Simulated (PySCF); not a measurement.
Gas-phase reaction: 2 SiF2 + SiO2 → 2 SiOF2 + Si

Energies from PySCF, thermal terms from the rigid-rotor harmonic-oscillator model, ideal gas at 1 bar. † marks an energy on the PBE0/def2-TZVP geometry and frequencies; other levels use their own. 6-31G* has spherical d functions here. Open shells (unrestricted): Si (multiplicity 3); the rest are closed-shell singlets. Spin-orbit splitting is ignored; it lowers the true energy and changes the entropy of Si. B3LYP is the form with VWN-RPA correlation. SiOF2: computed as isolated molecules; such fragments, hydroxides, amides, oligomers or adducts are transient or little studied in the gas.

r2SCAN/def2-TZVP† gives ΔH°(298 K) = 165 kJ.

### Question
What do ωB97X-V/def2-TZVP†, PBE/def2-TZVP†, B3LYP/6-31G* give?

### Answer
ωB97X-V/def2-TZVP†: 193 kJ; PBE/def2-TZVP†: 212 kJ; B3LYP/6-31G*: 189 kJ. For scale, ΔH°(298 K) is 165 kJ at this level, 215 kJ at ωB97M-V/def2-TZVP†, and runs from 61 to 255 kJ over the 20 levels computed.
